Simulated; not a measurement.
terbium atom (Tb), sextet (typed; the unrestricted solution is spin-contaminated) (core potentials on Tb); SVWN5/def2-SVP.

Input for the program:
Input for the program:
```yaml
crystal:
  periodic: [false, false, false]
  atoms:
    - {symbol: Tb, position_ang: [0.00000000, 0.00000000, 0.00000000]}
basis:
  gaussian:
    orbitals: def2-SVP
    final_grid: {core_spheres: 4, valence_spheres: 8, degree: 17}
hamiltonian:
  xc: {name: SVWN5}
magnetization: {spin_polarized: true, initial_magnetization: 5}
```

What the program printed (banner, timings and long lists left out):

```
Functional definition: SVWN5
basis functions trapped inside cores are left out: 1
702 factors; their error is unknown
mean field evaluation 1: about -22388.4928 eV, gradient 2.4e1 eV
mean field evaluation 2: about -22193.2827 eV, gradient 2.7e2 eV
mean field evaluation 4: about -22388.2628 eV, gradient 2.6e1 eV
mean field evaluation 8: about -22391.1361 eV, gradient 2.1e-1 eV
mean field evaluation 16: about -22391.1448 eV, gradient 5.0e-3 eV
mean field evaluation 32: about -22391.1448 eV, gradient 1.4e-2 eV
mean field evaluation 64: about -22391.1454 eV, gradient 2.1e-3 eV
mean field evaluation 96: about -22391.1450 eV, gradient 4.1e-3 eV
mean field evaluation 128: about -22391.1448 eV, gradient 9.9e-5 eV
mean field evaluation 160: about -22390.9880 eV, gradient 7.4e-2 eV
mean field evaluation 192: about -22382.3710 eV, gradient 6.0e1 eV
mean field evaluation 224: about -22391.1350 eV, gradient 6.5e-1 eV
mean field evaluation 256: about -22391.1450 eV, gradient 2.0e-3 eV
mean field evaluation 288: about -22391.1453 eV, gradient 1.3e-1 eV
mean field evaluation 320: about -22391.1451 eV, gradient 1.7e-2 eV
mean field evaluation 352: about -22391.1084 eV, gradient 4.1e0 eV
mean field evaluation 384: about -22391.1081 eV, gradient 4.2e0 eV
mean field evaluation 416: about -22391.1440 eV, gradient 6.6e-2 eV
mean field evaluation 448: about -22383.9375 eV, gradient 5.5e1 eV
mean field evaluation 480: about -22391.1452 eV, gradient 1.8e-2 eV
mean field evaluation 512: about -22390.9014 eV, gradient 2.5e0 eV
mean field evaluation 544: about -22391.1451 eV, gradient 1.3e-2 eV
mean field evaluation 576: about -22391.1465 eV, gradient 8.0e-2 eV
mean field evaluation 608: about -22391.1180 eV, gradient 3.5e0 eV
mean field evaluation 640: about -22391.1456 eV, gradient 3.9e-6 eV
mean field -22391.14563758 eV, -822.8594249173 hartree, gradient 1.8e-6 eV, S^2 8.851910; 23 other end points of the search recorded, 0 dependent functions left out
reference -22391.14566213 eV, -822.8594258195 hartree; 21, 16 occupied and 56, 61 virtual orbitals, 702 factors
Total energy: -22391.14566213 eV, -822.8594258195 hartree
```
